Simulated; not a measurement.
CrGe2 structure problem

A model phase of CrGe2 is tetragonal.

Simulated powder pattern, Ag Kα, λ = 0.560885 Å (kinematic, ideal powder, no thermal factors, no anomalous dispersion; the 18 strongest lines at most, above 1 %, up to 2θ = 30°):

```tsv
2θ (°)	I/Imax (%)
10.73	4.6
14.10	67
15.60	100
15.99	1.2
19.99	25
21.38	2.2
22.74	1.6
24.09	6.4
25.46	45
25.71	1.3
28.02	15
28.42	7.7
29.96	1.4
```

**Question.** Assign Miller indices and find the cell.

**Answer.** Centring I, a = b = 3.2310 Å, c = 8.0636 Å, α = β = γ = 90.00°. Lines: 10.73° (101), 14.10° (110), 15.60° (103), 15.99° (004), 19.99° (200), 21.38° (114), 22.74° (211), 24.09° (006), 25.46° (213), 25.71° (204), 28.02° (116), 28.42° (220), 29.96° (107). The structure behind the pattern has space group I4/mmm (No. 139); the lines alone need not fix it.

Relaxed structure: PBE, not spin-polarised, no dispersion term. This is a model phase: the elements were set into a structure type, and it need not exist. By spglib and pymatgen, symprec 0.01 Å.
